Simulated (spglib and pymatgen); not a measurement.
Simulated powder pattern, Co Kα, λ = 1.79026 Å (kinematic, ideal powder, no thermal factors, no anomalous dispersion; the 14 strongest lines at most, above 1 %, up to 2θ = 90°):

| 2θ (°) | I/Imax (%) |
|---|---|
| 16.56 | 3.3 |
| 33.48 | 31 |
| 33.99 | 100 |
| 39.30 | 40 |
| 42.92 | 3.6 |
| 51.56 | 5.6 |
| 56.46 | 30 |
| 57.13 | 35 |
| 67.26 | 12 |
| 67.87 | 26 |
| 68.17 | 15 |
| 71.55 | 8.3 |
| 80.25 | 4.6 |
| 84.54 | 9.6 |

Task: Which structure gives this pattern?
(A) RbErO2, R-3m, hexagonal axes (No. 166), a = b = 3.4334 Å, c = 19.4872 Å, α = β = 90.00°, γ = 120.00°
(B) LaOF, R-3m, hexagonal axes (No. 166), a = b = 4.0423 Å, c = 20.1777 Å, α = β = 90.00°, γ = 120.00°
(C) ErOF, R-3m, hexagonal axes (No. 166), a = b = 3.7438 Å, c = 18.6455 Å, α = β = 90.00°, γ = 120.00°
(D) Er2SeO2, P-3m1 (No. 164), a = b = 3.7785 Å, c = 6.7278 Å, α = β = 90.00°, γ = 120.00°

Result: C, ErOF, R-3m, hexagonal axes (No. 166), a = b = 3.7438 Å, c = 18.6455 Å, α = β = 90.00°, γ = 120.00°

Other candidates: RbErO2, DFT-relaxed, Materials Project mp-7477; Er2SeO2, DFT-relaxed, Materials Project mp-13975; LaOF, DFT-relaxed, Materials Project mp-8111.

Structure: Materials Project mp-1072193, relaxed with DFT. (spglib and pymatgen; tolerance 0.01 Å.)
